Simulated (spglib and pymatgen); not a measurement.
Simulated powder pattern, Cu Kα1, λ = 1.54056 Å (kinematic, ideal powder, no thermal factors, no anomalous dispersion; the 14 strongest lines at most, above 1 %, up to 2θ = 90°):

```
2θ (°)  I/Imax (%)
------  ----------
21.72           12
24.88           13
26.25           46
26.87          9.2
27.40          100
30.01          8.6
37.47           14
40.18           11
40.76           14
42.86           17
47.04           21
49.14           16
56.56          8.5
66.26          7.9
```

**Question.** Pick the candidate that matches the pattern.
A) LaSI, Pbca (No. 61), a = 7.1322 Å, b = 14.6988 Å, c = 7.4058 Å, α = β = γ = 90.00°
B) Cs3LaI6, P4₂/m (No. 84), a = b = 10.7261 Å, c = 8.8466 Å, α = β = γ = 90.00°
C) La5Sn3I, P6₃/mcm (No. 193), a = b = 9.7869 Å, c = 7.1663 Å, α = β = 90.00°, γ = 120.00°
D) CsFeI4, P2₁/c (No. 14), a = 7.3778 Å, b = 18.6103 Å, c = 8.4631 Å, α = γ = 90.00°, β = 107.73°

**Answer.** B, Cs3LaI6, P4₂/m (No. 84), a = b = 10.7261 Å, c = 8.8466 Å, α = β = γ = 90.00°

Other candidates: CsFeI4, DFT-relaxed, Materials Project mp-568620; La5Sn3I, DFT-relaxed, Materials Project mp-30211; LaSI, DFT-relaxed, Materials Project mp-1211464.

Coordinates from mp-1188821 of the Materials Project (computed, not measured). By spglib and pymatgen, symprec 0.01 Å.
